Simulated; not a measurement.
Potential energy curve for NH, triplet.

- UKS-PBE = unrestricted PBE/aug-cc-pVDZ
- UKS-BLYP = unnamed code with unrestricted BLYP/aug-cc-pVDZ
- UKS-CAM-B3LYP = unrestricted CAM-B3LYP/aug-cc-pVDZ
- UCCSD(T) = CCSD(T) on UHF/aug-cc-pVDZ, frozen core
- NEVPT2 = unnamed code with SC NEVPT2 on CASSCF(6,5)/aug-cc-pVDZ, frozen core
- MRCISD+Q = unnamed code with FIC MRCISD+Q on CASSCF(6,5)/aug-cc-pVDZ, frozen core
- NEVPT4(SD) = FIC NEVPT4(SD) on CASSCF(6,5)/aug-cc-pVDZ, frozen core
- UCCSDT(Q) = CCSDT(Q) on UHF/aug-cc-pVDZ, frozen core
- FCI = unnamed code with full CI/aug-cc-pVDZ, frozen core

Cost and accuracy over the 22 points of the scan, with FCI as yardstick. Costs are rough ratios of core time on shared cores, each with its mean field (Kohn-Sham runs search longer for lower solutions than correlated ones do); the miss is the largest error against full CI of the curve after the mean shift, in kcal/mol.

Q: Which of them comes closest to FCI within 7 times the cost of the cheapest?

A: MRCISD+Q, 0.5 kcal/mol off at most.

```csv
level,relative cost,largest error
UKS-PBE,1,7.7
UKS-BLYP,1,8.9
UKS-CAM-B3LYP,1,5.9
UCCSD(T),1,1.4
NEVPT2,3,1.1
MRCISD+Q,3,0.5
NEVPT4(SD),3,0.6
UCCSDT(Q),20,0.0
```

Costs within a factor of two of each other count as equal.

The unrestricted determinant behind UKS-PBE, UKS-BLYP, UKS-CAM-B3LYP is spin-contaminated at 1.71 to 4.14 Å (<S²> up to 3.0, against 2.00 for a pure triplet). The unrestricted determinant behind UCCSD(T), UCCSDT(Q) is spin-contaminated at 1.40 to 4.14 Å (<S²> up to 3.0, against 2.00 for a pure triplet).
